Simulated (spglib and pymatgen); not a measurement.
```cif
data_Ga8Ni8Pr12
_chemical_formula_sum 'Pr12 Ga8 Ni8'
_space_group_name_H-M_alt 'Pbcm'
_space_group_IT_number 57
_space_group_name_Hall '-P 2c 2b'
_cell_length_a 5.80957
_cell_length_b 8.31272
_cell_length_c 12.82566
_cell_angle_alpha 90.000
_cell_angle_beta 90.000
_cell_angle_gamma 90.000
loop_
_atom_site_label
_atom_site_type_symbol
_atom_site_symmetry_multiplicity
_atom_site_Wyckoff_symbol
_atom_site_fract_x
_atom_site_fract_y
_atom_site_fract_z
_atom_site_occupancy
Pr1 Pr 8 e 0.14712 0.60558 0.09854 1
Pr2 Pr 4 d 0.35402 0.25456 0.25000 1
Ga1 Ga 4 d 0.15762 0.89972 0.25000 1
Ga2 Ga 4 c 0.36441 0.25000 0.00000 1
Ni1 Ni 8 e 0.61832 0.46923 0.08821 1
```

Q: Do the factor-group analysis of the Γ-point phonons.

A: Point group mmm, 28 atoms in the primitive cell, 84 modes. Γ = 11Ag + 12B1g + 10B2g + 9B3g + 9Au + 10B1u + 12B2u + 11B3u. Acoustic: B1u + B2u + B3u. IR active: 9B1u + 11B2u + 10B3u. Raman active: 11Ag + 12B1g + 10B2g + 9B3g. Silent: 9Au. (Labels as in phonopy's character tables, standard setting.)

The structure is the DFT-relaxed one (GGA, GGA+U or r2SCAN) of Materials Project entry mp-1193804. By spglib and pymatgen, symprec 0.01 Å.
